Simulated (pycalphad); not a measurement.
**Effect of Al content in Zr-Al**

CALPHAD calculation (pycalphad, COST 507 light-alloy database (1999)), 1 atm. These are 1990s assessments: newer ones move some temperatures and phases. Phase fractions are per mole of atoms. Diffusion is slow at the low end, where real alloys seldom reach equilibrium.

```csv
alloy,liquidus (K),first solid,solidus (K),phases at 575 K
Zr-0.1931Al (wt.%),2120,BCC_A2,2100,HCP_A3 1.00
Zr-0.2889Al (wt.%),2116,BCC_A2,2086,HCP_A3 1.00
Zr-0.3881Al (wt.%),2112,BCC_A2,2072,HCP_A3 1.00
Zr-0.5848Al (wt.%),2103,BCC_A2,2046,"HCP_A3 0.98, ALZR3 0.02"
Zr-1.186Al (wt.%),2079,BCC_A2,1978,"HCP_A3 0.89, ALZR3 0.11"
Zr-1.596Al (wt.%),2063,BCC_A2,1942,"HCP_A3 0.84, ALZR3 0.16"
```

Database names, with the compositions (at.%) that they take in these runs: ALZR3: Zr 75 Al 25. BCC_A2 is bcc; HCP_A3 is hcp.
